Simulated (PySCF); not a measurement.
Exercise with solution: chemical shift, span and skew from a shielding tensor

CCl2F2, SMILES FC(Cl)(Cl)F. Atoms are numbered in the order given.

```xyz
5

F      0.0000     1.0764    -1.1254
C      0.0000     0.0000    -0.3457
F      0.0000    -1.0764    -1.1254
Cl    -1.4698     0.0000     0.6568
Cl     1.4698     0.0000     0.6568
```
Charge 0, spin multiplicity 1.

Coordinates come from a B3LYP-D3(BJ)/def2-SVP optimisation.

GIAO shieldings from PBE0/pcSseg-1 (PySCF), non-relativistic, no solvent. The symmetric part of the tensor of C2 has the principal values 34.3, 35.7, 45.8 ppm. The same nucleus in TMS has σ = 186.3 ppm at this level (PySCF, at its B3LYP-D3(BJ)/def2-TZVP geometry). Without spin–orbit terms, shifts of atoms bonded to Cl or Br come out too high.

### Question
Work out the isotropic shielding, the ¹³C shift against TMS, the span and the skew.

### Answer

σ(iso) = (σ11 + σ22 + σ33)/3 = 38.6 ppm. δ = σ(ref) − σ(iso) = 186.3 − (38.6) = 147.7 ppm.
Span Ω = σ33 − σ11 = 11.5 ppm. Skew κ = 3(σ(iso) − σ22)/Ω = 0.76. Tumbling in solution averages the tensor to δ; in a static solid the shielding alone would spread this spin-1/2 line over Ω.
